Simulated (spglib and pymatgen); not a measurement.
```
CELL_PARAMETERS angstrom
      4.03597     0.00000     0.00000
      0.00000     4.03597     0.00000
      0.00000     0.00000     7.94207
ATOMIC_POSITIONS crystal
  Ba 0.00000 0.00000 0.50000
  Pr 0.00000 0.00000 0.00000
  Mn 0.50000 0.50000 0.75944
  Mn 0.50000 0.50000 0.24056
  O  0.50000 0.00000 0.19093
  O  0.50000 0.00000 0.80907
  O  0.00000 0.50000 0.19093
  O  0.00000 0.50000 0.80907
  O  0.50000 0.50000 0.50000
```

Task: Convert this structure to an XYZ file.

Result: 
```xyz
9
Lattice="4.0360 0.0000 0.0000 0.0000 4.0360 0.0000 0.0000 0.0000 7.9421" Properties=species:S:1:pos:R:3 pbc="T T T"
Ba     0.0000     0.0000     3.9710
Pr     0.0000     0.0000     0.0000
Mn     2.0180     2.0180     6.0315
Mn     2.0180     2.0180     1.9105
O      2.0180     0.0000     1.5164
O      2.0180     0.0000     6.4257
O      0.0000     2.0180     1.5164
O      0.0000     2.0180     6.4257
O      2.0180     2.0180     3.9710
```

The structure is the DFT-relaxed one (GGA, GGA+U or r2SCAN) of Materials Project entry mp-549776. (spglib and pymatgen; tolerance 0.01 Å.)
